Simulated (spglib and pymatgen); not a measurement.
```
La3Pt2
1.0
    4.57016     2.63858     5.79526
   -4.57016     2.63858     5.79526
    0.00000    -5.27717     5.79526
La Pt
9 6
Direct
  0.00000   0.00000   0.00000
  0.80058   0.80058   0.80058
  0.19942   0.19942   0.19942
  0.32842   0.60674   0.83845
  0.67158   0.39326   0.16155
  0.83845   0.32842   0.60674
  0.16155   0.67158   0.39326
  0.60674   0.83845   0.32842
  0.39326   0.16155   0.67158
  0.16761   0.95840   0.58877
  0.83239   0.04160   0.41123
  0.58877   0.16761   0.95840
  0.41123   0.83239   0.04160
  0.95840   0.58877   0.16761
  0.04160   0.41123   0.83239
```

### Question
What is the symmetry of this crystal? Give space group, standard cell and sites.

### Answer
Trigonal, point group -3, Pearson symbol hR15; the primitive cell holds 15 atoms. Sites, in one of the equivalent choices of origin:

Space group R-3, hexagonal axes (No. 148); a = 9.140 Å, b = 9.140 Å, c = 17.386 Å, α = 90.00°, β = 90.00°, γ = 120.00°

| atom | site | symmetry | x | y | z |
|---|---|---|---|---|---|
| La | 3a | -3. | 0.0000 | 0.0000 | 0.0000 |
| La | 6c | 3. | 0.0000 | 0.0000 | 0.1994 |
| La | 18f | 1 | 0.0705 | 0.4194 | 0.2579 |
| Pt | 18f | 1 | 0.3162 | 0.0535 | 0.0951 |

Coordinates from mp-1104753 of the Materials Project (computed, not measured). (spglib and pymatgen; tolerance 0.01 Å.)
